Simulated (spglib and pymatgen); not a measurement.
```
ZrNbFe4
1.0
    0.00000     3.50086     3.50086
    3.50086     0.00000     3.50086
    3.50086     3.50086     0.00000
Zr Nb Fe
1 1 4
Direct
  0.25000   0.25000   0.25000
  0.50000   0.50000   0.50000
  0.87494   0.37518   0.87494
  0.87494   0.87494   0.37518
  0.87494   0.87494   0.87494
  0.37518   0.87494   0.87494
```

Problem. Compute the reciprocal basis b1, b2, b3 (a_i·b_j = 2π δ_ij).

Solution. rows in 1/Å:
```
-0.8974   0.8974   0.8974
 0.8974  -0.8974   0.8974
 0.8974   0.8974  -0.8974
```

Zone volume 2.891 Å⁻³.

Problem. Reduce the Γ-centred 6×6×6 Monkhorst–Pack mesh by symmetry and time reversal: how many points are left?

Solution. 16 of 216.

The structure is the DFT-relaxed one (GGA, GGA+U or r2SCAN) of Materials Project entry mp-1215224. By spglib and pymatgen, symprec 0.01 Å.
